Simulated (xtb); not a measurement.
Input for xtb: GFN2-xTB on C2H8BN (SMILES BN(C)C), a point of a torsion scan.

```
$ xtb mol.xyz --gfn 2 --opt vtight --chrg 0 --uhf 0 --input xcontrol
12

B     -0.76838123     1.21135215     0.57821588
N     -0.04095345     0.16960654    -0.18651255
C      1.34931667     0.04725195     0.02310477
C     -0.76436696    -1.01228715    -0.50550138
H     -1.33016761     2.04705732    -0.06000406
H     -1.01565344     1.19078481     1.74022660
H      1.65078762    -0.87016710     0.55943320
H      1.67954561     0.92979221     0.62634159
H      1.86187712     0.10186935    -0.96675218
H     -1.83817735    -0.74855390    -0.55137588
H     -0.39949166    -1.34820384    -1.50795293
H     -0.54851366    -1.80782045     0.21627952
$constrain
  force constant=1.0
  dihedral: 5,1,2,3,120.0
$end
```

Program output:

```
[...]
           -------------------------------------------------
          |                Calculation Setup                |
           -------------------------------------------------



           -------------------------------------------------
          |                 G F N 2 - x T B                 |
           -------------------------------------------------

        Reference                      10.1021/acs.jctc.8b01176
      * Hamiltonian:
        H0-scaling (s, p, d)           1.850000    2.230000    2.230000
        zeta-weighting                 0.500000
      * Dispersion:
        s8                             2.700000
        a1                             0.520000
        a2                             5.000000
        s9                             5.000000
      * Repulsion:
        kExp                           1.500000    1.000000
        rExp                           1.000000
      * Coulomb:
        alpha                          2.000000
        third order                    shell-resolved
        anisotropic                    true
        a3                             3.000000
        a5                             4.000000
        cn-shift                       1.200000
        cn-exp                         4.000000
        max-rad                        5.000000


          ...................................................
          :                      SETUP                      :
          :.................................................:
          :  # basis functions                  24          :
          :  # atomic orbitals                  24          :
          :  # shells                           16          :
          :  # electrons                        24          :
          :  max. iterations                   250          :
          :  Hamiltonian                  GFN2-xTB          :
          :  restarted?                      false          :
          :  GBSA solvation                  false          :
          :  PC potential                    false          :
          :  electronic temp.          300.0000000     K    :
          :  accuracy                    1.0000000          :
          :  -> integral cutoff          0.2500000E+02      :
          :  -> integral neglect         0.1000000E-07      :
          :  -> SCF convergence          0.1000000E-05 Eh   :
          :  -> wf. convergence          0.1000000E-03 e    :
          :  Broyden damping             0.4000000          :
          :  net charge                          0          :
          :  unpaired electrons                  0          :
          ...................................................

 iter      E             dE          RMSdq      gap      omega  full diag
   1    -12.4592853 -0.124593E+02  0.761E+00    4.02       0.0  T
   2    -12.6061006 -0.146815E+00  0.511E+00    0.81       1.0  T
   3    -12.6100361 -0.393548E-02  0.293E+00    3.02       1.0  T
   4    -12.6315555 -0.215194E-01  0.921E-01    1.63       1.0  T
   5    -12.6362561 -0.470068E-02  0.344E-01    2.02       1.0  T
   6    -12.6366751 -0.418948E-03  0.116E-01    1.84       1.0  T
   7    -12.6367009 -0.258037E-04  0.235E-02    1.83       1.2  T
   8    -12.6367002  0.657476E-06  0.106E-02    1.82       2.7  T
   9    -12.6367014 -0.116287E-05  0.318E-03    1.83       9.1  T
  10    -12.6367015 -0.143193E-06  0.879E-04    1.83      32.8  T
  11    -12.6367015 -0.363258E-08  0.190E-04    1.83     152.3  T

   *** convergence criteria satisfied after 11 iterations ***

         #    Occupation            Energy/Eh            Energy/eV
      -------------------------------------------------------------
         1        2.0000           -0.6284975             -17.1023
       ...           ...                  ...                  ...
         6        2.0000           -0.5057377             -13.7618
         7        2.0000           -0.4855773             -13.2132
         8        2.0000           -0.4706694             -12.8076
         9        2.0000           -0.4555669             -12.3966
        10        2.0000           -0.4451418             -12.1129
        11        2.0000           -0.4242804             -11.5453
        12        2.0000           -0.3267730              -8.8919 (HOMO)
        13                         -0.2595965              -7.0640 (LUMO)
        14                          0.0766297               2.0852
        15                          0.1049241               2.8551
        16                          0.1193427               3.2475
        17                          0.1425058               3.8778
       ...                                ...                  ...
        24                          0.3720724              10.1246
      -------------------------------------------------------------
                  HL-Gap            0.0671766 Eh            1.8280 eV
             Fermi-level           -0.2931847 Eh           -7.9780 eV

 SCC (total)  
[...]
:
         :: gradient norm              0.000025183299 Eh/a0 ::
         :: HOMO-LUMO gap              4.444437282048 eV    ::
         ::.................................................::
         :: SCC energy               -12.695206388564 Eh    ::
         :: -> isotropic ES            0.025776936750 Eh    ::
         :: -> anisotropic ES          0.007290189805 Eh    ::
         :: -> anisotropic XC          0.007451058381 Eh    ::
         :: -> dispersion             -0.005524885258 Eh    ::
         :: repulsion energy           0.165933068818 Eh    ::
         :: add. restraining           0.000477831579 Eh    ::
         :: total charge              -0.000000000000 e     ::
         :::::::::::::::::::::::::::::::::::::::::::::::::::::

           -------------------------------------------------
          |                Property Printout                |
           -------------------------------------------------

    * Orbital Energies and Occupations

         #    Occupation            Energy/Eh            Energy/eV
      -------------------------------------------------------------
         1        2.0000           -0.6357273             -17.2990
         2        2.0000           -0.6098678             -16.5953
         3        2.0000           -0.5663682             -15.4117
         4        2.0000           -0.5269068             -14.3379
         5        2.0000           -0.5182091             -14.1012
         6        2.0000           -0.5141782             -13.9915
         7        2.0000           -0.4747890             -12.9197
         8        2.0000           -0.4698347             -12.7849
         9        2.0000           -0.4569137             -12.4333
        10        2.0000           -0.4353579             -11.8467
        11        2.0000           -0.4078727             -11.0988
        12        2.0000           -0.3640017              -9.9050 (HOMO)
        13                         -0.2006717              -5.4606 (LUMO)
        14                          0.0586253               1.5953
        15                          0.1109646               3.0195
        16                          0.1375869               3.7439
        17                          0.1754208               4.7734
        18                          0.1843935               5.0176
        19                          0.2036845               5.5425
        20                          0.2077660               5.6536
        21                          0.2486212               6.7653
        22                          0.3736725              10.1681
        23                          0.4097207              11.1491
        24                          0.4641599              12.6304
      -------------------------------------------------------------
                  HL-Gap            0.1633301 Eh            4.4444 eV
             Fermi-level           -0.2823367 Eh           -7.6828 eV

     #   Z          covCN         q      C6AA      α(0)
     1   5 B        2.730     0.232    17.916     7.090
     2   7 N        2.655    -0.157    24.393     7.335
     3   6 C        3.709    -0.036    21.366     6.606
     4   6 C        3.713    -0.043    21.469     6.621
     5   1 H        0.938    -0.115     6.111     3.865
     6   1 H        0.937    -0.120     6.325     3.932
     7   1 H        0.924     0.038     2.479     2.462
     8   1 H        0.925     0.050     2.316     2.380
     9   1 H        0.924     0.033     2.538     2.491
    10   1 H        0.925     0.049     2.338     2.391
    11   1 H        0.924     0.032     2.556     2.500
    12   1 H        0.924     0.037     2.494     2.470

 Mol. C6AA /au·bohr⁶  :       1072.170555
 Mol. C8AA /au·bohr⁸  :      22308.765830
 Mol. α(0) /au        :         50.144048


Wiberg/Mayer (AO) data.
largest (>0.10) Wiberg bond orders for each atom

 ---------------------------------------------------------------------------
     #   Z sym  total        # sym  WBO       # sym  WBO       # sym  WBO
 ---------------------------------------------------------------------------
     1   5 B    3.393 --     2 N    1.386     5 H    0.972     6 H    0.965
     2   7 N    3.443 --     1 B    1.386     4 C    1.015     3 C    1.014
     3   6 C    3.982 --     2 N    1.014     8 H    0.983     7 H    0.980
                             9 H    0.973
     4   6 C    3.985 --     2 N    1.015    10 H    0.985    12 H    0.978
                            11 H    0.976
     5   1 H    0.987 --     1 B    0.972
     6   1 H    0.986 --     1 B    0.965
     7   1 H    0.999 --     3 C    0.980
     8   1 H    0.997 --     3 C    0.983
     9   1 H    0.999 --     3 C    0.973
    10   1 H    0.998 --     4 C    0.985
    11   1 H    0.999 --     4 C    0.976
    12   1 H    0.999 --     4 C    0.978
 ---------------------------------------------------------------------------

Topologies differ in total number of bonds
Writing topology from bond orders to xtbtopo.mol

molecular dipole:
                 x           y           z       tot (Debye)
 q only:        0.253      -0.456      -0.178
   full:        0.275      -0.598      -0.264       1.803
molecular quadrupole (traceless):
                xx          xy          yy          xz          yz          zz
 q only:        1.253       1.444      -1.072       0.152      -0.344      -0.181
  q+dip:        0.957       1.205      -1.443       0.561      -0.757       0.486
   full:        1.416       1.880      -1.642      -0.292      -0.900       0.225

           -------------------------------------------------
          |                Geometry Summary                 |
           -------------------------------------------------

      molecular mass/u    :       56.9027291
   center of mass at/Å    :       -0.0766940       0.0168346       0.1009766
  moments of inertia/u·Å² :        0.5424253E+02   0.5556139E+02   0.1011759E+03
rotational constants/cm⁻¹ :        0.3107826E+00   0.3034055E+00   0.1666171E+00

 * 11 selected distances

     #   Z          #   Z                                           value/Å
     1   5 B        2   7 N                                       1.3973343
     2   7 N        3   6 C                                       1.4433639
Note: The following floating-point exceptions are signalling: IEEE_UNDERFLOW_FLAG IEEE_DENORMAL
normal termination of xtb
     2   7 N        4   6 C                                       1.4525424 (max)
     1   5 B        5   1 H                                       1.1730201
     1   5 B        6   1 H                                       1.1771635
     3   6 C        7   1 H                                       1.0951863
     3   6 C        8   1 H                                       1.0880983
     3   6 C        9   1 H                                       1.0950565
     4   6 C       10   1 H                                       1.0864987 (min)
     4   6 C       11   1 H                                       1.0965346
     4   6 C       12   1 H                                       1.0944605

 * 4 distinct bonds (by element types)

   Z      Z             #   av. dist./Å        max./Å        min./Å
   1 H    5 B           2     1.1750918     1.1771635     1.1730201
   1 H    6 C           6     1.0926392     1.0965346     1.0864987
   5 B    7 N           1     1.3973343     1.3973343     1.3973343
   6 C    7 N           2     1.4479532     1.4525424     1.4433639


optimized geometry written to: xtbopt.xyz


           -------------------------------------------------
          | TOTAL ENERGY              -12.528795488167 Eh   |
          | GRADIENT NORM               0.000025183299 Eh/α |
          | HOMO-LUMO GAP               4.444437282048 eV   |
           -------------------------------------------------

------------------------------------------------------------------------
------------------------------------------------------------------------
 total:
 SCF:
 ANC optimizer:
```

The run finished.

Warnings raised: the energy holds the restraint's term.

Cost: very roughly 0.15 core-seconds.
